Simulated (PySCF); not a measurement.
Gas-phase reaction: 4 C3H8 ⇌ 4 C2H6 + C4H8 (isobutene)

Energies from PySCF (xtb for GFN2), thermal terms from the rigid-rotor harmonic-oscillator model, ideal gas at 1 bar. The comparison is the NASA 1993 polynomial table, which mixes measured and estimated data. † marks an energy on the PBE0/def2-TZVP geometry and frequencies; other levels use their own. 6-31G* has spherical d functions here. All species are closed-shell singlets. B3LYP is the form with VWN-RPA correlation. The harmonic model lacks anharmonicity and excited electronic states, which grow with temperature; levels with a mode under 35 cm⁻¹ are left out. Internal rotation in C3H8, C2H6, C4H8 (isobutene) is treated as a harmonic vibration of one conformer, which makes the entropy rough.

```
level               ΔH°(298 K), kJ  minus table  ΔG°(1600 K), kJ
------------------  --------------  -----------  ---------------
table                         66.2            -           -128.9
B3LYP/6-31G*                  61.6         -4.6           -135.3
B3LYP/def2-TZVP†              44.6        -21.6           -152.0
GFN2-xTB                     102.4         36.2           -102.3
HF/6-31G*                     62.1         -4.1           -139.1
PBE/def2-SVP                  75.9          9.7           -123.0
PBE0/def2-QZVP†               72.6          6.4           -124.1
PBE0/def2-TZVP                73.5          7.3           -123.1
LDA/def2-TZVP†               102.9         36.7            -93.7
ωB97X-V/def2-TZVP†            79.4         13.2           -117.3
```
